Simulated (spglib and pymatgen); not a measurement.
Space group P6₃/mmc (No. 194); a = b = 6.0160 Å, c = 15.0218 Å, α = β = 90.00°, γ = 120.00°

```json
[
 {"atom": "Ba", "site": "4f", "symmetry": "3m.", "x": "0.6667", "y": "0.3333", "z": "0.1055"},
 {"atom": "Ba", "site": "2b", "symmetry": "-6m2", "x": "0.0000", "y": "0.0000", "z": "0.2500"},
 {"atom": "Pr", "site": "2a", "symmetry": "-3m.", "x": "0.0000", "y": "0.0000", "z": "0.0000"},
 {"atom": "Ru", "site": "4f", "symmetry": "3m.", "x": "0.3333", "y": "0.6667", "z": "0.1669"},
 {"atom": "O", "site": "12k", "symmetry": ".m.", "x": "0.1783", "y": "0.3566", "z": "0.0940"},
 {"atom": "O", "site": "6h", "symmetry": "mm2", "x": "0.0175", "y": "0.5088", "z": "0.2500"}
]
```

**Question.** Which lines does a powder of this crystal give with neutron radiation (λ = 1.5401 Å)?

**Answer.** Simulated powder pattern, neutron, λ = 1.5401 Å (kinematic, ideal powder, no thermal factors, coherent scattering alone; the 30 strongest lines at most, above 1 %, up to 2θ = 90°):

```tsv
2θ (°)	I/Imax (%)	hkl
11.77	7.5	(0002)
18.00	38	(1 0 -1 1)
20.73	13	(1 0 -1 2)
29.28	8.4	(1 0 -1 4)
29.67	13	(1 1 -2 0)
34.92	8.1	(2 0 -2 1)
35.83	18	(0006)
36.47	28	(2 0 -2 2)
38.93	72	(2 0 -2 3)
42.17	100	(2 0 -2 4)
46.06	8.2	(2 0 -2 5)
47.18	19	(1 1 -2 6)
47.69	10	(2 1 -3 2)
55.41	56	(2 0 -2 7)
60.73	19	(2 0 -2 8)
61.59	84	(2 2 -4 0)
64.11	12	(2 1 -3 7)
65.32	13	(3 0 -3 6)
66.45	16	(2 0 -2 9)
72.56	24	(2 0 -2 10)
73.35	31	(2 2 -4 6)
73.74	8.2	(4 0 -4 2)
75.31	23	(4 0 -4 3)
75.92	13	(0 0 0 12)
77.48	37	(4 0 -4 4)
79.09	10	(2 0 -2 11)
80.52	13	(3 2 -5 1)
81.99	11	(2 2 -4 8)
85.08	7.7	(3 2 -5 4)
87.51	29	(4 0 -4 7)
```

The structure is the DFT-relaxed one (GGA, GGA+U or r2SCAN) of Materials Project entry mp-16821. Analysis: spglib and pymatgen, 0.01 Å.
